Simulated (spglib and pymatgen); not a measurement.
**LiTmO2 structure problem**

A powder of LiTmO2 is tetragonal.

Simulated powder pattern, Ag Kα, λ = 0.560885 Å (kinematic, ideal powder, no thermal factors, no anomalous dispersion; the 18 strongest lines at most, above 1 %, up to 2θ = 30°):

```tsv
2θ (°)	I/Imax (%)
8.04	100
12.11	29
12.25	53
12.80	23
14.78	34
16.85	32
17.66	17
19.15	18
19.60	28
20.96	12
21.95	14
22.49	7.0
23.11	15
24.35	18
24.64	14
27.02	8.0
28.54	5.6
29.83	6.6
```

Problem. What lattice and cell parameters give these lines?

Solution. Centring I, a = b = 4.360 Å, c = 10.062 Å, α = β = γ = 90.00°. Lines: 8.04° (101), 12.11° (103), 12.25° (112), 12.80° (004), 14.78° (200), 16.85° (211), 17.66° (105), 19.15° (213), 19.60° (204), 20.96° (220), 21.95° (116), 22.49° (301), 23.11° (215), 24.35° (312), 24.64° (224), 27.02° (321), 28.54° (323), 29.83° (208). The structure behind the pattern has space group I4₁/amd, origin choice 1 (No. 141); the lines alone need not fix it.

Structure: Materials Project mp-754237, relaxed with DFT. (spglib and pymatgen; tolerance 0.01 Å.)
